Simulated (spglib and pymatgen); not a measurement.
# TbZrSb in I4/mmm

Space group I4/mmm (No. 139); a = 4.280 Å, b = 4.280 Å, c = 16.670 Å, α = 90.00°, β = 90.00°, γ = 90.00°

| atom | site | symmetry | x | y | z |
|---|---|---|---|---|---|
| Tb | 4e | 4mm | 0.0000 | 0.0000 | 0.3236 |
| Zr | 4c | mmm. | 0.0000 | 0.5000 | 0.0000 |
| Sb | 4e | 4mm | 0.0000 | 0.0000 | 0.1326 |

Q: Expand the sites to the full conventional cell.

A: 12 atoms, in fractional coordinates:

| atom | x | y | z |
|---|---|---|---|
| Tb | 0.0000 | 0.0000 | 0.3236 |
| Tb | 0.0000 | 0.0000 | 0.6764 |
| Tb | 0.5000 | 0.5000 | 0.1764 |
| Tb | 0.5000 | 0.5000 | 0.8236 |
| Zr | 0.0000 | 0.5000 | 0.0000 |
| Zr | 0.0000 | 0.5000 | 0.5000 |
| Zr | 0.5000 | 0.0000 | 0.0000 |
| Zr | 0.5000 | 0.0000 | 0.5000 |
| Sb | 0.0000 | 0.0000 | 0.1326 |
| Sb | 0.0000 | 0.0000 | 0.8674 |
| Sb | 0.5000 | 0.5000 | 0.3674 |
| Sb | 0.5000 | 0.5000 | 0.6326 |

Coordinates from mp-4075 of the Materials Project (computed, not measured). Worked out with spglib and pymatgen to 0.01 Å.
